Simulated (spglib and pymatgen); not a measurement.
**Eu2H6Ru: one structure**

An unreduced description of a crystal follows.

```cif
data_H6Eu2Ru
_chemical_formula_sum 'Eu2 H6 Ru1'
_space_group_name_H-M_alt 'P 1'
_space_group_IT_number 1
_cell_length_a 9.16028
_cell_length_b 5.28869
_cell_length_c 5.28869
_cell_angle_alpha 90.000
_cell_angle_beta 30.000
_cell_angle_gamma 106.779
loop_
_space_group_symop_operation_xyz
  'x, y, z'
loop_
_atom_site_label
_atom_site_type_symbol
_atom_site_fract_x
_atom_site_fract_y
_atom_site_fract_z
_atom_site_occupancy
Eu1 Eu 0.02031 0.60436 0.09684 1
Eu2 Eu 0.02031 0.10436 0.59684 1
H1 H 0.05979 0.62410 0.53762 1
H2 H 0.98083 0.08462 0.15606 1
H3 H 0.52031 0.08462 0.61658 1
H4 H 0.52031 0.08462 0.07710 1
H5 H 0.52031 0.62410 0.61658 1
H6 H 0.52031 0.62410 0.07710 1
Ru1 Ru 0.52031 0.85436 0.84684 1
```

Question: What is the symmetry of this crystal? Give space group, standard cell and sites.

Answer: Cubic, point group m-3m, Pearson symbol cF36; the primitive cell holds 9 atoms. Sites, in one of the equivalent choices of origin:

Space group Fm-3m (No. 225); a = b = c = 7.479 Å, α = β = γ = 90.00°

```
atom  site  symmetry       x       y       z
----  ----  --------  ------  ------  ------
Eu      8c      -43m  0.2500  0.2500  0.2500
H      24e      4m.m  0.0000  0.0000  0.2303
Ru      4a      m-3m  0.0000  0.0000  0.0000
```

Coordinates from mp-634945 of the Materials Project (computed, not measured). (spglib and pymatgen; tolerance 0.01 Å.)
